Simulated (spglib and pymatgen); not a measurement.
```
Sr2HoTaO6
1.0
    5.82493     0.00000     0.00000
    0.00000     5.95155     0.00000
   -5.80556     0.00000     8.30816
Sr Ho Ta O
4 2 2 12
Cartesian
 -0.05645   2.72688   2.09382
  0.07583   3.22467   6.21434
  2.97861   5.70266   2.06026
 -2.95923   0.24889   6.24790
  0.00969   0.00000   4.15408
  2.91247   2.97578   0.00000
  0.00000   0.00000   0.00000
 -2.90278   2.97578   4.15408
  0.46817   0.15147   1.95616
 -0.44879   5.80008   6.35200
  2.45398   3.12724   2.19792
 -2.43461   2.82431   6.11023
  4.68168   4.32279   0.38010
 -4.66231   1.62876   7.92806
 -1.75953   1.34701   3.77398
  1.77891   4.60454   4.53418
  4.22151   1.17579   0.32643
 -4.20213   4.77576   7.98173
 -1.29935   4.15156   3.82765
  1.31873   1.79999   4.48051
```

Q: Give the reciprocal lattice vectors (with 2π) and the volume of the Brillouin zone.

A: rows in 1/Å:
```
1.0787  0.0000  0.7538
0.0000  1.0557  0.0000
0.0000  0.0000  0.7563
```

Zone volume 0.8612 Å⁻³.

Q: How many irreducible k-points remain of a Γ-centred 7×6×4 mesh, with time reversal?

A: 60 of 168.

The structure is the DFT-relaxed one (GGA, GGA+U or r2SCAN) of Materials Project entry mp-1189408. (spglib and pymatgen; tolerance 0.01 Å.)
